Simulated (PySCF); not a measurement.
trifluoroiodomethane cation (CF3I), SMILES FC(I)(F)F (connectivity only; charge and spin as stated), charge +1, multiplicity 2.

Geometry: PBE0-D3(BJ)/def2-SVP. A frequency run showed that this geometry is not a minimum. The multiplicity is an assumed one; other spin states were not compared. The def2 effective core potentials stand for the cores of I; spin–orbit coupling is left out.

Level of theory: CAM-B3LYP/def2-TZVP run with PySCF.

The molecule is in vacuum.

```json
{
  "total_energy": "-635.02213 hartree",
  "point_group": "Cs",
  "α spin, highest occupied and lowest empty level": "-16.35 and -7.78 eV",
  "β spin, highest occupied and lowest empty level": "-16.03 and -11.14 eV",
  "dipole_moment_about_the_centre_of_nuclear_charge": "0.79 D",
  "mean_static_polarisability": "42.0 bohr³ (6.22 Å³)",
  "polarisability_principal_values": "32.1, 33.0, 60.8 bohr³",
  "⟨S²⟩": "0.755 (pure state 0.75)"
}
```
